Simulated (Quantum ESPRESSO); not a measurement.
Cs₂TlSbBr₆: field gradients at the nuclei

```
Cs2TlBr6Sb
1.0
    0.00000     5.98474     5.98474
    5.98474     0.00000     5.98474
    5.98474     5.98474     0.00000
Cs Tl Sb Br
2 1 1 6
Direct
  0.75000   0.75000   0.75000
  0.25000   0.25000   0.25000
  0.50000   0.50000   0.50000
  0.00000   0.00000   0.00000
  0.76448   0.23552   0.23552
  0.23552   0.76448   0.76448
  0.23552   0.76448   0.23552
  0.76448   0.23552   0.76448
  0.23552   0.23552   0.76448
  0.76448   0.76448   0.23552
```
The geometry is a computed Materials Project entry, not a measured one. It is Cs2TlSbBr6 in Fm-3m; whether this form has been observed was not checked. Stability against distortions was not tested.

Principal values are ordered |Vxx| ≤ |Vyy| ≤ |Vzz|, η = (Vxx − Vyy)/Vzz, and C_Q = eQVzz/h is given by its size. Cores are frozen. Against all-electron runs on small test molecules, this scheme's |Vzz| missed by −5 % on Br. The structure is static (0 K, no zero-point motion).

Quadrupole moments taken as inputs (sizes, barn, from the tables of PySCF and pymatgen): ¹³³Cs 0.00343, ¹²¹Sb 0.543, ⁷⁹Br 0.313.

Q: What do the calculations give at each independent site (field gradients by PBE PAW (JTH datasets; density from pw.x of a modified build of Quantum ESPRESSO, gradients reconstructed from it by a script), 20 Ha, k-mesh 4×4×4 through Γ)?

A: 
```
site                          site symmetry  Vzz (10²¹ V/m²)   η_Q  ∣C_Q∣ (MHz)
----------------------------  -------------  ---------------  ----  -----------
Cs (atoms 1, 2)                        -43m                0     –    0 (¹³³Cs)
Tl (atom 3)                            m-3m                0     –            –
Sb (atom 4)                            m-3m                0     –    0 (¹²¹Sb)
Br (atoms 5, 6, 7, 8, 9, 10)            4mm            26.36  0.00   199 (⁷⁹Br)
```
